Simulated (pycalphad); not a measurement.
An equivalent pycalphad script:

```python
from pycalphad import Database, equilibrium, calculate, variables as v
import numpy as np
db = Database('COST507.tdb')
comps = ['ZR', 'V', 'VA']
phases = ['BCC_A2', 'HCP_A3', 'LIQUID', 'OMEGA', 'V2ZR']
eq = equilibrium(db, comps, phases, {v.X('V'): 0.443, v.T: np.arange(2400, 499, -40), v.P: 101325, v.N: 1}, output=['HM', 'SM'])
```

All values are pycalphad results on the COST 507 light-alloy database (1999) (1 atm), not direct measurements. The database dates from 1999; later assessments differ in places, in temperatures and in the compounds included. Phase fractions are per mole of atoms. Kinetics are ignored, which matters at the lower temperatures.

Results at three of the temperatures:

```
T = 1720.00 K, P = 101325 Pa, N = 1 mol of atoms
G = -110700 J/mol, H = 58697 J/mol, S = 98.49 J/(mol K)  (SER reference)
chemical potentials (J/mol): Zr -119135, V -100095
phase             fraction      x(Zr)       x(V)
LIQUID              1.0000     0.5570     0.4430
```

```
T = 1200.00 K, P = 101325 Pa, N = 1 mol of atoms
G = -65275 J/mol, H = 27699 J/mol, S = 77.48 J/(mol K)  (SER reference)
chemical potentials (J/mol): Zr -70018, V -59312
phase             fraction      x(Zr)       x(V)
V2ZR                0.6078     0.3333     0.6667
BCC_A2              0.3922     0.9036     0.0964
```

```
T = 1040.00 K, P = 101325 Pa, N = 1 mol of atoms
G = -53269 J/mol, H = 21046 J/mol, S = 71.46 J/(mol K)  (SER reference)
chemical potentials (J/mol): Zr -56715, V -48935
phase             fraction      x(Zr)       x(V)
V2ZR                0.6448     0.3333     0.6667
HCP_A3              0.3552     0.9631     0.0369
```

Changes of the phase set, refined by bisection:

```tsv
T (K)	phases above	phases below
1526.9	liquid	bcc + liquid
1510.2	bcc + liquid	bcc + V2ZR
1062.9	bcc + V2ZR	hcp + V2ZR
```

Database names, with the compositions (at.%) that they take in these runs: V2ZR: V 67 Zr 33. BCC_A2 is bcc; HCP_A3 is hcp.
